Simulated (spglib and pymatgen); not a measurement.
**AsPdS in P2₁3**

```cif
data_As4Pd4S4
_chemical_formula_sum 'As4 Pd4 S4'
_space_group_name_H-M_alt 'P213'
_space_group_IT_number 198
_space_group_name_Hall 'P 2ac 2ab 3'
_cell_length_a 5.99319
_cell_length_b 5.99319
_cell_length_c 5.99319
_cell_angle_alpha 90.000
_cell_angle_beta 90.000
_cell_angle_gamma 90.000
loop_
_atom_site_label
_atom_site_type_symbol
_atom_site_symmetry_multiplicity
_atom_site_Wyckoff_symbol
_atom_site_fract_x
_atom_site_fract_y
_atom_site_fract_z
_atom_site_occupancy
As1 As 4 a 0.61193 0.61193 0.61193 1
Pd1 Pd 4 a 0.00076 0.00076 0.00076 1
S1 S 4 a 0.39397 0.39397 0.39397 1
```

Q: Can this crystal be polar, piezoelectric or chiral, and how many independent tensor components has it?

A: 
| Item | Result |
|---|---|
| Point group | 23 |
| Centre of inversion | no |
| Chiral (Sohncke) group | yes |
| Spontaneous polarisation | forbidden |
| Dielectric tensor | 1 independent; non-zero ε11, ε22, ε33 |
| Piezoelectric tensor | 1 independent; non-zero d14, d25, d36 |
| Elastic tensor | 3 independent; non-zero C11, C12, C13, C22, C23, C33, C44, C55, C66 |

(Cartesian frame: a along x, b in the xy plane; Voigt indices.)

Structure: Materials Project mp-10848, relaxed with DFT. By spglib and pymatgen, symprec 0.01 Å.
